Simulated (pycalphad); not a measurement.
All values are pycalphad results on the COST 507 light-alloy database (1999) (1 atm), not direct measurements. The data set is of 1999 and partly superseded. Phase fractions are per mole of atoms.

**Question.** Give the equilibrium state of Y-16.03Cu (at.%) at 1000 K.

**Answer.** hcp, fraction 0.679, with <0.01 Cu at.%; CUY, fraction 0.321, with 50.0 Cu at.%.

**Question.** Give the equilibrium state of Y-16.03Cu (at.%) at 1240 K.

**Answer.** hcp, fraction 0.501, with <0.01 Cu at.%; liquid, fraction 0.499, with 32.1 Cu at.%.

Database names, with the compositions (at.%) that they take in these runs: CUY: Y 50 Cu 50.
